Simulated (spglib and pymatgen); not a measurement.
Cs$_{2}$NaYBr$_{6}$: a form to analyse

A powder of Cs$_{2}$NaYBr$_{6}$ is cubic.

Simulated powder pattern, Mo Kα, λ = 0.71073 Å (kinematic, ideal powder, no thermal factors, no anomalous dispersion; the 18 strongest lines at most, above 1 %, up to 2θ = 45°):

```
2θ (°)  I/Imax (%)
------  ----------
6.13           9.1
10.02           26
12.28          100
14.19           96
17.40           13
20.11           75
22.52          6.9
23.63           50
24.70           27
26.71          8.1
28.59           13
31.22           22
32.06           37
35.21           27
37.42           16
40.88          8.1
42.85           15
43.48           16
```

**Question.** Assign Miller indices and find the cell.

**Answer.** Centring F, a = b = c = 11.512 Å, α = β = γ = 90.00°. Lines: 6.13° (111), 10.02° (220), 12.28° (222), 14.19° (400), 17.40° (422), 20.11° (440), 22.52° (620), 23.63° (622), 24.70° (444), 26.71° (642), 28.59° (800), 31.22° (662), 32.06° (840), 35.21° (844), 37.42° (10 2 2)+(666), 40.88° (880), 42.85° (10 6 2), 43.48° (884)+(12 0 0). The structure behind the pattern has space group Fm-3m (No. 225); the lines alone need not fix it.

Coordinates from mp-571467 of the Materials Project (computed, not measured). (spglib and pymatgen; tolerance 0.01 Å.)
